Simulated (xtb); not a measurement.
HCl₅Si₂, singlet, at the geometry of the source list; GFN2-xTB run with xtb.

xtb was given this input:
```
$ xtb mol.xyz --gfn 2 --chrg 0 --uhf 0 --json

# file mol.xyz
8

Cl     1.65900000    -1.91840000     0.81420000
Si     1.17790000    -0.19910000    -0.10660000
Cl     2.19790000     1.30160000     0.75540000
Si    -1.12390000     0.18820000     0.00540000
Cl    -1.83700000     0.34190000     1.89130000
Cl    -1.58630000     1.90450000    -0.96440000
Cl    -2.12550000    -1.31730000    -0.90570000
H      1.63790000    -0.30130000    -1.48950000
```

Write the output that xtb gives for this input, abridged.


```
   ID    Z sym.   atoms
    1   17 Cl     1, 3, 5-7
    2   14 Si     2, 4
    3    1 H      8

           -------------------------------------------------
          |                Calculation Setup                |
           -------------------------------------------------

           -------------------------------------------------
          |                 G F N 2 - x T B                 |
           -------------------------------------------------

          ...................................................
          :                      SETUP                      :
          :.................................................:
          :  # basis functions                  71          :
          :  # atomic orbitals                  64          :
          :  # shells                           22          :
          :  # electrons                        44          :
          :  max. iterations                   250          :
          :  Hamiltonian                  GFN2-xTB          :
          :  restarted?                      false          :
          :  GBSA solvation                  false          :
          :  PC potential                    false          :
          :  electronic temp.          300.0000000     K    :
          :  accuracy                    1.0000000          :
          :  -> integral cutoff          0.2500000E+02      :
          :  -> integral neglect         0.1000000E-07      :
          :  -> SCF convergence          0.1000000E-05 Eh   :
          :  -> wf. convergence          0.1000000E-03 e    :
          :  Broyden damping             0.4000000          :
          :  net charge                          0          :
          :  unpaired electrons                  0          :
          ...................................................

 iter      E             dE          RMSdq      gap      omega  full diag
   1    -26.8289684 -0.268290E+02  0.773E+00    5.14       0.0  T
   2    -26.9470535 -0.118085E+00  0.496E+00    4.28       1.0  T
   3    -26.9786827 -0.316292E-01  0.252E+00    4.65       1.0  T
   4    -26.9696057  0.907698E-02  0.196E+00    4.51       1.0  T
   5    -26.9797195 -0.101138E-01  0.130E+00    4.55       1.0  T
   6    -26.9824614 -0.274188E-02  0.709E-01    4.68       1.0  T
   7    -26.9844716 -0.201024E-02  0.135E-01    4.61       1.0  T
   8    -26.9844844 -0.127679E-04  0.830E-02    4.62       1.0  T
   9    -26.9844930 -0.861775E-05  0.493E-02    4.61       1.0  T
[...]
         :: total energy             -26.934850626154 Eh    ::
[...]

     #   Z          covCN         q      C6AA      α(0)
     1  17 Cl       0.811    -0.185   104.854    15.665
     2  14 Si       3.463     0.465   103.206    19.757
     3  17 Cl       0.811    -0.185   104.855    15.665
     4  14 Si       3.346     0.494   113.034    21.245
     5  17 Cl       0.816    -0.172   104.450    15.634
     6  17 Cl       0.816    -0.195   105.196    15.690
     7  17 Cl       0.816    -0.195   105.196    15.690
     8   1 H        0.919    -0.028     3.587     2.962

 Mol. C6AA /au·bohr⁶  :       5393.304040
 Mol. C8AA /au·bohr⁸  :     259759.272924
 Mol. α(0) /au        :        122.307541

Wiberg/Mayer (AO) data.
largest (>0.10) Wiberg bond orders for each atom

 ---------------------------------------------------------------------------
     #   Z sym  total        # sym  WBO       # sym  WBO       # sym  WBO
 ---------------------------------------------------------------------------
     1  17 Cl   1.299 --     2 Si   1.188
     2  14 Si   4.070 --     1 Cl   1.188     3 Cl   1.188     8 H    0.877
                             4 Si   0.712
     3  17 Cl   1.299 --     2 Si   1.188
     4  14 Si   4.226 --     5 Cl   1.158     7 Cl   1.134     6 Cl   1.134
                             2 Si   0.712
     5  17 Cl   1.309 --     4 Si   1.158
     6  17 Cl   1.272 --     4 Si   1.134
     7  17 Cl   1.272 --     4 Si   1.134
     8   1 H    0.999 --     2 Si   0.877
 ---------------------------------------------------------------------------

Topologies differ in total number of bonds
Writing topology from bond orders to xtbtopo.mol

molecular dipole:
                 x           y           z       tot (Debye)
 q only:        0.519      -0.096      -0.484
   full:        0.214      -0.042      -0.330       1.005
molecular quadrupole (traceless):
                xx          xy          yy          xz          yz          zz
 q only:       -1.876       0.057      -1.166      -3.359       0.639       3.042
  q+dip:       -0.079      -0.498      -2.583      -3.437       0.673       2.662
   full:        0.424      -0.523      -2.287      -2.864       0.557       1.863

           -------------------------------------------------
          | TOTAL ENERGY              -26.934850626154 Eh   |
          | GRADIENT NORM               0.001189355792 Eh/α |
          | HOMO-LUMO GAP               4.614595636451 eV   |
           -------------------------------------------------

normal termination of xtb
```
